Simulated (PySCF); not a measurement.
Gas-phase reaction: Al2O2 + 2 F2 + H2O2 = 2 AlF2OH + 2 O

Computed with PySCF and rigid-rotor harmonic-oscillator thermochemistry at 1 bar. S°(298 K) at PBE0/def2-TZVP differs from the NASA 1993 table for Al2O2 (-11 J/mol/K), H2O2 (-8 J/mol/K); whether the harmonic model or the table's entry is off was not settled. † marks an energy on the PBE0/def2-TZVP geometry and frequencies; other levels use their own. CCSD(T) freezes the core. 6-31G* has spherical d functions here. Open shells (unrestricted): O (multiplicity 3, electronic degeneracy 9); the rest are closed-shell singlets. Spin-orbit splitting is ignored; it lowers the true energy and changes the entropy of O. B3LYP is the form with VWN-RPA correlation. No R ln 2 is added for the mirror-image form of H2O2. AlF2OH: computed as isolated molecules; such fragments, hydroxides, amides, oligomers or adducts are transient or little studied in the gas. CCSD(T) isn't extrapolated to the basis-set limit; its ΔH°(298 K) is -1289.6 kJ in def2-SVP and -1282.6 kJ in def2-TZVPP. The harmonic model lacks anharmonicity and excited electronic states, which grow with temperature; levels with a mode under 35 cm⁻¹ are left out. Strong static correlation: Al2O2. Internal rotation in H2O2 is treated as a harmonic vibration of one conformer, which makes the entropy rough. Warning, large T1 diagnostic: Al2O2 (CCSD(T)/def2-SVP†, CCSD(T)/def2-TZVPP†).

ΔH° and ΔS° at 298 K: B3LYP/def2-TZVP† -1250 kJ, 21 J/K; CCSD(T)/def2-SVP† -1290 kJ, 21 J/K; CCSD(T)/def2-TZVPP† -1283 kJ, 21 J/K; HF/6-31G* -1933 kJ, 18 J/K.

Task: With the heat capacities included, give log10 K (1 bar) at 800, 1000, 1200, 1600, 2500 K from B3LYP/def2-TZVP†, CCSD(T)/def2-SVP†, CCSD(T)/def2-TZVPP†, HF/6-31G*.

Result: 
```tsv
T (K)	B3LYP/def2-TZVP†	CCSD(T)/def2-SVP†	CCSD(T)/def2-TZVPP†	HF/6-31G*
800	83.2	85.8	85.3	127.6
1000	67.1	69.1	68.8	102.6
1200	56.4	58.1	57.8	86.0
1600	43.0	44.3	44.1	65.2
2500	28.7	29.6	29.4	42.9
```
